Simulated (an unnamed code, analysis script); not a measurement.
# Calculated records

**BaOsO3: how near to magnetism**

Symmetry: Pm-3m, No. 221, cubic system. The conventional cell has a = 4.064 Å, b = 4.064 Å, c = 4.064 Å, α = 90.00°, β = 90.00°, γ = 90.00°. Ba has 12 O at 2.87 Å nearest. Nearest to Os lie 6 O at 2.03 Å. Nearest to O lie 2 Os at 2.03 Å and 4 Ba at 2.87 Å. Farther neighbours and most contacts between anions are not listed.

```xyz
5
Lattice="4.0642 0.0000 0.0000 0.0000 4.0642 0.0000 0.0000 0.0000 4.0642" Properties=species:S:1:pos:R:3 pbc="T T T"
Ba    0.0000    0.0000    0.0000
Os    2.0321    2.0321    2.0321
O     0.0000    2.0321    2.0321
O     2.0321    0.0000    2.0321
O     2.0321    2.0321    0.0000
```

```
method                                             : PBE, PAW (JTH files); collinear runs at fixed total moment and in a field on the spins (and 4 further levels or steps)
program                                            : the unnamed code and analysis script 1
settings of one run                                : cutoff 1380 eV, 4×4×4 k-mesh, Fermi-Dirac occupations, smearing width 0.1 eV
cost                                               : 15 runs, 3.1 min in all on 1 thread of Arm Neoverse V2, shared host (the runs of this entry)
notes                                              : The program’s warnings: radial quadrature taken. The mesh is coarse for a state with partly filled levels, so small values and close rankings are not settled.
state of the free run                              : non-magnetic
net moment of the free run                         : 0 μB
energy of the free run from the state without spin : 0 meV a cell
lowest of the fixed moments tried                  : M = 0 μB, 0 meV
dM/dB between 0 and 500 T                          : 0.836 μB a cell per 1000 T
```

From parallel starts in this cell no moment survives, so no ferromagnetic state is found at this level (opposed orders were not tried), but it is near: a cell moment of 0.5 μB costs only 8.2 meV. E(M) is lowest at M = 0 and costs 97.8 meV at 1.5 μB.

[Logs and program files are shortened in this print: banners, set-up blocks, solver, clock and traceback lines can be left out without a mark of their own.]

[Logs are printed without paths, hosts, clocks, repeated set-up lines and the standing remarks that a program may print on its own settings, such as how far it seeks lower states.]

[Hosts, paths, dates, database ids (printed as entryN), source tags and the programs' standing remarks are cut or masked in the printed files.]
